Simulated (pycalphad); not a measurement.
Effect of Mg content in Al-Cr-Cu-Mg

Computed with pycalphad from the COST 507 light-alloy database (1999), at 1 atm. The data set is of 1999 and partly superseded. Not assessed as a whole: an extrapolation from subsystems, which can miss ternary compounds. Phase fractions are per mole of atoms. Diffusion is slow at the low end, where real alloys seldom reach equilibrium.

```json
[
 {"alloy": "Al-0.37Cr-0.82Cu-6.18Mg (at.%)", "liquidus (K)": "1026", "first solid": "AL11CR2", "solidus (K)": "793", "phases at 425 K": "FCC_A1 0.85, TAU 0.12, AL13CR2 0.03"},
 {"alloy": "Al-0.37Cr-0.82Cu-9.27Mg (at.%)", "liquidus (K)": "1046", "first solid": "AL11CR2", "solidus (K)": "758", "phases at 425 K": "FCC_A1 0.79, TAU 0.19, AL13CR2 0.03"},
 {"alloy": "Al-0.37Cr-0.82Cu-12.36Mg (at.%)", "liquidus (K)": "1065", "first solid": "AL11CR2", "solidus (K)": "743", "phases at 425 K": "FCC_A1 0.70, TAU 0.20, ALMG_BETA 0.07, AL13CR2 0.03"}
]
```

Database names, with the compositions (at.%) that they take in these runs: AL11CR2: Al 85 Cr 15; AL13CR2: Al 87 Cr 13; TAU: Al 51-57 Mg 39 Cu 4-9; ALMG_BETA: Al 61 Mg 39. FCC_A1 is fcc.
